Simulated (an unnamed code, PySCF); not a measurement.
Gas-phase reaction in SMILES: CO[Si](O)(OC)OC [hydroxy(trimethoxy)silane] + 3 O (H2O) + 3 [SiH4] (SiH4) → 3 CO (CH4O) + 4 O[SiH3] [hydroxysilane]
Each molecule is optimised on its own at B3LYP-D3(BJ)/def2-TZVP (unnamed code), one conformer each, not searched for the lowest. Frequencies are from the unnamed code or PySCF.

Quantity: bond separation energy (enthalpy at 298 K, with B3LYP-D3(BJ) rigid-rotor harmonic-oscillator terms), in kcal/mol. Valence correlation only, unless marked. No spin-orbit coupling. No relativistic terms. Basis-set limits of correlation are two-point, X^-3; Hartree-Fock from the larger set. [CCSD(T)-MP2]/basis is that difference in the basis named.

| level | program | bond separation energy (kcal/mol) |
|---|---|---|
| HF/6-31G* | unnamed code | 27.6 |
| HF/cc-pV(Q+d)Z | unnamed code | 23.1 |
| revPBE-D4/def2-TZVPD | unnamed code + dftd4 | 30.7 |
| B97M-V/def2-TZVPD | unnamed code | 29.8 |
| wB97M-V/def2-TZVPD | unnamed code | 29.3 |
| MP2/6-31G | unnamed code | 37.8 |
| RI-MP2/CBS(cc-pV(T+d)Z,cc-pV(Q+d)Z) | unnamed code | 27.1 |
| SCS-MP2/aug-cc-pV(T+d)Z | unnamed code | 27.4 |
| CCSD(T)/6-31G* | unnamed code | 35.9 |
| RI-MP2/CBS(aug-cc-pV(T+d)Z,aug-cc-pV(Q+d)Z)+[CCSD(T)-MP2]/aug-cc-pV(T+d)Z | unnamed code | 29.4 |
